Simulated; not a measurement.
Species: SiCl3, net charge -1, singlet state. It need not be the lowest isomer of its formula. Whether it binds its extra electron was not tested at this geometry. 
Coordinates optimised at B3LYP-D3(BJ)/def2-TZVP:
SMILES: Cl[Si-](Cl)Cl
```xyz
4

Si     0.0278     0.0250     0.8566
Cl     1.7242    -0.8743    -0.2661
Cl    -1.6233    -1.0724    -0.1515
Cl    -0.1238     1.9262    -0.2878
```
Charge -1, spin multiplicity 1.

Basis-set convergence of Hartree-Fock and MP2 correlation energies (hartree) with the program. Correlated levels leave the core frozen unless marked. No spin-orbit coupling. No relativistic terms. This anion needs diffuse functions, which these sets lack.

| basis | functions | E(HF) | E(corr, MP2) |
|---|---|---|---|
| cc-pV(D+d)Z | 92 | -1667.63880 | -0.49830 |
| cc-pV(T+d)Z | 156 | -1667.69815 | -0.68399 |
| cc-pV(Q+d)Z | 256 | -1667.71290 | -0.75550 |
| cc-pV(5+d)Z | 400 | ? | ? |

Question: What belongs in the gaps?

Answer: 
- cc-pV(5+d)Z, E(HF): -1667.71573
- cc-pV(5+d)Z, E(corr, MP2): -0.78569
